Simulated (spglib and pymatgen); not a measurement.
# Ca2Sn: a form to analyse

```
CELL_PARAMETERS angstrom
      0.00000     3.78053     3.78053
      3.78053     0.00000     3.78053
      3.78053     3.78053     0.00000
ATOMIC_POSITIONS crystal
  Ca 0.75000 0.75000 0.75000
  Ca 0.25000 0.25000 0.25000
  Sn 0.00000 0.00000 0.00000
```

Question: Compute the reciprocal basis b1, b2, b3 (a_i·b_j = 2π δ_ij).

Answer: rows in 1/Å:
```
-0.8310   0.8310   0.8310
 0.8310  -0.8310   0.8310
 0.8310   0.8310  -0.8310
```

Zone volume 2.295 Å⁻³.

Question: Reduce the Γ-centred 6×6×6 Monkhorst–Pack mesh by symmetry and time reversal: how many points are left?

Answer: 16 of 216.

Question: Give a standard band path and its points in this reciprocal basis.

Answer: This is not unique; one that fits is the path of Hinuma et al. (seekpath, lattice type cF2): Γ–X, X–U, K–Γ, Γ–L, L–W, W–X.

```
point      k1      k2      k3
-----  ------  ------  ------
Γ      0.0000  0.0000  0.0000
X      0.5000  0.0000  0.5000
U      0.6250  0.2500  0.6250
K      0.3750  0.3750  0.7500
L      0.5000  0.5000  0.5000
W      0.5000  0.2500  0.7500
```

Structure: Materials Project mp-1009730, relaxed with DFT. (spglib and pymatgen; tolerance 0.01 Å.)
